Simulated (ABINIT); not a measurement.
## Do energy and pressure agree? Two volumes of LiH (I4mm, 2 atoms in the cell)

```xyz
2
Lattice="0.0000 2.0502 2.0502 2.0502 0.0000 2.0502 2.0502 2.0502 0.0000" Properties=species:S:1:pos:R:3 pbc="T T T"
Li     0.0000     0.0000     0.0500
H      2.0502     2.0502     2.0502
```

Method of the run: PBE, norm-conserving pseudopotentials (PseudoDojo nc-sr-05 PBE standard) (plane waves; ABINIT).

Settings: pseudos = [Li.upf, H.upf]; ecut = 89 Ha; ixc = 11; occopt = 3; tsmear = 0.00183747 Ha; ngkpt = 5 5 5; nshiftk = 1; shiftk = 0 0 0; potentials = PseudoDojo nc-sr-05 PBE standard; nband = 7. This cutoff ends a ladder whose last two steps agree within 1 meV/atom.

The second cell is the first with its lattice scaled by 0.98, at the same fractional positions.

The starting cell has typed, rounded lattice constants, without a prior relaxation at this level. Its lattice was rescaled by up to half a per cent. One atom was moved a little off its site on purpose.

| cell | volume (Å³/atom) | pressure (GPa) | F less the first cell's (meV/atom) |
|---|---|---|---|
| first | 8.6176 | -2.20 | 0.00 |
| second | 8.1109 | -0.26 | ? |

### Question
Estimate the energy of the second cell from the pressures, and the bulk modulus between the two volumes.

### Answer
With P = −dF/dV, the trapezoid gives ΔF ≈ −(P₁ + P₂)/2 · ΔV = −(-1.230 GPa) · (-0.5067 Å³) = -3.89 meV/atom (1 eV/Å³ = 160.22 GPa). The modulus at fixed fractional positions is B = −ΔP/Δln V = 32 GPa, a mean over the interval; zero pressure lies outside it, so this is not the modulus at equilibrium. P(V) is curved, so the trapezoid lies high by about |ΔV|³·B·(1 + B′)/(12·V̄²) = 0.15 meV/atom for an assumed B′ = 4, which leaves -4.04 meV/atom. The runs gave -4.01 meV/atom, a miss of 0.03 meV/atom. Cases were kept where this miss is small, so the page shows the method and is no test of it.

Left out of this page: 15 runs of the series outside the window shown, repeating another row's setting, or not comparable.
